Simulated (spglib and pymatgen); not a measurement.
Simulated powder pattern, Co Kα, λ = 1.79026 Å (kinematic, ideal powder, no thermal factors, no anomalous dispersion; the 14 strongest lines at most, above 1 %, up to 2θ = 90°):

```json
[
 {"2θ (°)": "23.65", "I/Imax (%)": "41"},
 {"2θ (°)": "27.37", "I/Imax (%)": "100"},
 {"2θ (°)": "30.68", "I/Imax (%)": "60"},
 {"2θ (°)": "36.48", "I/Imax (%)": "26"},
 {"2θ (°)": "46.20", "I/Imax (%)": "31"},
 {"2θ (°)": "48.38", "I/Imax (%)": "16"},
 {"2θ (°)": "50.49", "I/Imax (%)": "53"},
 {"2θ (°)": "54.54", "I/Imax (%)": "32"},
 {"2θ (°)": "62.08", "I/Imax (%)": "8.8"},
 {"2θ (°)": "65.65", "I/Imax (%)": "16"},
 {"2θ (°)": "72.52", "I/Imax (%)": "13"},
 {"2θ (°)": "75.86", "I/Imax (%)": "19"},
 {"2θ (°)": "77.51", "I/Imax (%)": "11"},
 {"2θ (°)": "82.39", "I/Imax (%)": "13"}
]
```

Task: Which structure gives this pattern?
(A) LiMg3, Fm-3m (No. 225), a = b = c = 6.9674 Å, α = β = γ = 90.00°
(B) LiMg3, I4/mmm (No. 139), a = b = 4.5464 Å, c = 8.4844 Å, α = β = γ = 90.00°
(C) Li15Au4, I-43d (No. 220), a = b = c = 10.7012 Å, α = β = γ = 90.00°
(D) LiMg3, P-6m2 (No. 187), a = b = 3.1462 Å, c = 10.1216 Å, α = β = 90.00°, γ = 120.00°

Result: C, Li15Au4, I-43d (No. 220), a = b = c = 10.7012 Å, α = β = γ = 90.00°

Other candidates: LiMg3, DFT-relaxed, Materials Project mp-1094665; LiMg3, DFT-relaxed, Materials Project mp-1094603; LiMg3, DFT-relaxed, Materials Project mp-1094567.

Coordinates from mp-567395 of the Materials Project (computed, not measured). (spglib and pymatgen; tolerance 0.01 Å.)
